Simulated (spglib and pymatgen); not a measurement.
```
CELL_PARAMETERS angstrom
      3.08982    -7.30204     0.00000
      3.08982     7.30204     0.00000
      0.00000     0.00000     7.23785
ATOMIC_POSITIONS crystal
  Cs 0.95362 0.04638 0.75000
  Cs 0.04638 0.95362 0.25000
  Cs 0.27169 0.72831 0.75000
  Cs 0.72831 0.27169 0.25000
  V  0.61509 0.38491 0.75000
  V  0.38491 0.61509 0.25000
  F  0.74138 0.25862 0.75000
  F  0.25862 0.74138 0.25000
  F  0.49240 0.50760 0.75000
  F  0.50760 0.49240 0.25000
  F  0.83758 0.60108 0.56956
  F  0.16242 0.39892 0.43044
  F  0.16242 0.39892 0.06956
  F  0.83758 0.60108 0.93044
  F  0.60108 0.83758 0.43044
  F  0.39892 0.16242 0.56956
  F  0.39892 0.16242 0.93044
  F  0.60108 0.83758 0.06956
```

**Question.** Give the reciprocal lattice vectors (with 2π) and the volume of the Brillouin zone.

**Answer.** rows in 1/Å:
```
 1.0168  -0.4302   0.0000
 1.0168   0.4302   0.0000
 0.0000   0.0000   0.8681
```

Zone volume 0.7595 Å⁻³.

**Question.** How many irreducible k-points remain of a Γ-centred 8×8×6 mesh, with time reversal?

**Answer.** 84 of 384.

The structure is the DFT-relaxed one (GGA, GGA+U or r2SCAN) of Materials Project entry mp-27239. Analysis: spglib and pymatgen, 0.01 Å.
